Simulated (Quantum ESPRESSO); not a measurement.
Output of a Quantum ESPRESSO run (abridged):

```
     G-vector sticks info
     --------------------
     sticks:   dense  smooth     PW     G-vecs:    dense   smooth      PW
     Sum        2395    1189    349                77377    27317    4285

     bravais-lattice index     =            0
     lattice parameter (alat)  =      10.4223  a.u.
     unit-cell volume          =     800.5165 (a.u.)^3
     number of atoms/cell      =            4
     number of atomic types    =            2
     number of electrons       =        36.00
     number of Kohn-Sham states=           22
     kinetic-energy cutoff     =      40.0000  Ry
     charge density cutoff     =     320.0000  Ry
     scf convergence threshold =      1.0E-10
     mixing beta               =       0.3000
     number of iterations used =            8  plain     mixing
     Exchange-correlation= PBESOL
                           (   1   4  10   8   0   0   0)

     crystal axes: (cart. coord. in units of alat)
               a(1) = (   0.000000   0.707107   0.707107 )
               a(2) = (   0.707107   0.000000   0.707107 )
               a(3) = (   0.707107   0.707107   0.000000 )

     reciprocal axes: (cart. coord. in units 2 pi/alat)
               b(1) = ( -0.707107  0.707107  0.707107 )
               b(2) = (  0.707107 -0.707107  0.707107 )
               b(3) = (  0.707107  0.707107 -0.707107 )

     ./li_pbe_v1.4.uspp.F.UPF
     Pseudo is Ultrasoft, Zval =  3.0
     Using radial grid of  751 points,  5 beta functions with:
     Q(r) pseudized with 10 coefficients,  rinner =    1.150   1.150   1.150

     ./Y_pbe_v1.uspp.F.UPF
     Pseudo is Ultrasoft + core correction, Zval = 11.0
     Using radial grid of  885 points,  6 beta functions with:
     Q(r) pseudized with  6 coefficients,  rinner =    1.200   1.200   1.200
                                                       1.200   1.200

     atomic species   valence    mass     pseudopotential
     Li                3.00     6.94000     Li( 1.00)
     Y                11.00    88.90580     Y ( 1.00)

     No symmetry found

   Cartesian axes

     site n.     atom                  positions (alat units)
         1        Li     tau(   1) = (  -0.0071672  -0.0055176   0.0026311  )
         2        Y      tau(   2) = (   0.3454111   0.3490937   0.3662177  )
         3        Y      tau(   3) = (   1.0457607   1.0772517   1.0646688  )
         4        Y      tau(   4) = (   0.7373158   0.7004925   0.6878028  )

     number of k points=    63  Gaussian smearing, width (Ry)=  0.0100
                       cart. coord. in units 2pi/alat
        k(    1) = (   0.0000000   0.0000000   0.0000000), wk =   0.0160000
        k(    2) = (   0.1414214   0.1414214  -0.1414214), wk =   0.0320000
        k(    3) = (   0.2828427   0.2828427  -0.2828427), wk =   0.0320000
   [... 60 lines left out ...]

     Dense  grid:    77377 G-vectors     FFT dimensions: (  60,  60,  60)

     Smooth grid:    27317 G-vectors     FFT dimensions: (  45,  45,  45)

     Initial potential from superposition of free atoms

     starting charge      35.5359, renormalised to      36.0000

     negative rho (up, down):  1.324E-01 0.000E+00

     Self-consistent Calculation

     iteration #  1     ecut=    40.00 Ry     beta= 0.30
     Davidson diagonalization with overlap
     ethr =  1.00E-02,  avg # of iterations =  2.0

     Threshold (ethr) on eigenvalues was too large:
     Diagonalizing with lowered threshold

     Davidson diagonalization with overlap
     ethr =  4.39E-04,  avg # of iterations =  2.0

     negative rho (up, down):  1.315E-01 0.000E+00

     total energy              =    -276.16621392 Ry
     estimated scf accuracy    <       0.16988086 Ry

     iteration #  2     ecut=    40.00 Ry     beta= 0.30
     Davidson diagonalization with overlap
     ethr =  4.72E-04,  avg # of iterations =  2.0

     negative rho (up, down):  1.314E-01 0.000E+00

     total energy              =    -276.15850786 Ry
     estimated scf accuracy    <       0.03446677 Ry

     iteration #  3     ecut=    40.00 Ry     beta= 0.30
     Davidson diagonalization with overlap
     ethr =  9.57E-05,  avg # of iterations =  4.2

     negative rho (up, down):  1.318E-01 0.000E+00

     total energy              =    -276.16735451 Ry
     estimated scf accuracy    <       0.00406161 Ry

   [... 11 blocks of this kind left out ...]

     iteration # 15     ecut=    40.00 Ry     beta= 0.30
     Davidson diagonalization with overlap
     ethr =  3.53E-12,  avg # of iterations =  5.3

     negative rho (up, down):  1.316E-01 0.000E+00

     total energy              =    -276.16879030 Ry
     estimated scf accuracy    <          8.3E-10 Ry

     iteration # 16     ecut=    40.00 Ry     beta= 0.30
     Davidson diagonalization with overlap
     ethr =  2.30E-12,  avg # of iterations =  3.0

     negative rho (up, down):  1.316E-01 0.000E+00

     End of self-consistent calculation

          k = 0.0000 0.0000 0.0000 (  3479 PWs)   bands (ev):

   -37.0807 -34.8232 -34.7731 -34.5798 -15.0624 -15.0093 -14.8798 -14.8232
   -14.8099 -14.7930 -14.5542 -14.4742 -14.4251   3.5270   7.0908   7.1556
     7.5945   7.6018   7.6342   8.5160   8.6502   8.6736

          k = 0.1414 0.1414-0.1414 (  3413 PWs)   bands (ev):

   -37.0807 -34.8155 -34.7756 -34.5852 -15.0819 -15.0008 -14.9072 -14.8129
   -14.7991 -14.7688 -14.5422 -14.4975 -14.4229   3.8997   7.1058   7.1837
     7.3441   7.8549   7.9076   8.2832   8.4470   8.5708

   [... 61 blocks of this kind left out ...]

     the Fermi energy is     7.9594 ev

!    total energy              =    -276.16879030 Ry
     estimated scf accuracy    <          7.3E-11 Ry
     smearing contrib. (-TS)   =      -0.00290776 Ry
     internal energy E=F+TS    =    -276.16588254 Ry

     The total energy is F=E-TS. E is the sum of the following terms:
     one-electron contribution =     -83.78660671 Ry
     hartree contribution      =      47.45321535 Ry
     xc contribution           =     -68.34255470 Ry
     ewald contribution        =    -171.48993647 Ry

     convergence has been achieved in  16 iterations

     negative rho (up, down):  1.316E-01 0.000E+00

     Forces acting on atoms (cartesian axes, Ry/au):

     atom    1 type  1   force =    -0.00294541    0.00434477    0.00254071
     atom    2 type  2   force =     0.01215127    0.00438286   -0.01349945
     atom    3 type  2   force =     0.01894943   -0.01680577   -0.00946211
     atom    4 type  2   force =    -0.02815529    0.00807814    0.02042085

     Total force =     0.048879     Total SCF correction =     0.000002

     negative rho (up, down):  1.316E-01 0.000E+00
          total   stress  (Ry/bohr**3)                   (kbar)     P=      -13.94
  -0.00010785  -0.00000679  -0.00004554          -15.87       -1.00       -6.70
  -0.00000679  -0.00008375   0.00001250           -1.00      -12.32        1.84
  -0.00004554   0.00001250  -0.00009259           -6.70        1.84      -13.62

   JOB DONE.
```

Q: Write an input that gives this output.

A: Other spellings and defaults could give the same log, and not every line can be read from it. The input that was run (DFT, PBEsol, plane waves, SSSP 1.1.2 efficiency (PBE) pseudopotentials):

```fortran
&control
  calculation = 'scf'
  prefix = 'liy3'
  outdir = './tmp/'
  pseudo_dir = './'
  tprnfor = .true.
  tstress = .true.
/
&system
  ibrav = 0
  nat = 4
  ntyp = 2
  ecutwfc = 40
  ecutrho = 320
  occupations = 'smearing'
  smearing = 'gauss'
  degauss = 0.0099958
  input_dft = 'pbesol'
/
&electrons
  conv_thr = 1.0d-10
  mixing_beta = 0.3
/
ATOMIC_SPECIES
Li     6.9400  li_pbe_v1.4.uspp.F.UPF
Y     88.9058  Y_pbe_v1.uspp.F.UPF
CELL_PARAMETERS angstrom
   0.00000000     3.89985000     3.89985000
   3.89985000     0.00000000     3.89985000
   3.89985000     3.89985000     0.00000000
ATOMIC_POSITIONS crystal
Li    0.00302700    0.00069400   -0.01083000
Y     0.26155900    0.25635100    0.23213400
Y     0.77510200    0.73056700    0.74836200
Y     0.46031200    0.51238800    0.53033400
K_POINTS automatic
5 5 5  0 0 0
```

The starting cell comes from a database of computed structures (which also holds hypothetical and non-ambient phases and stackings), without a prior relaxation at this level. Its atoms were displaced at random from the sites of space group no. 225.
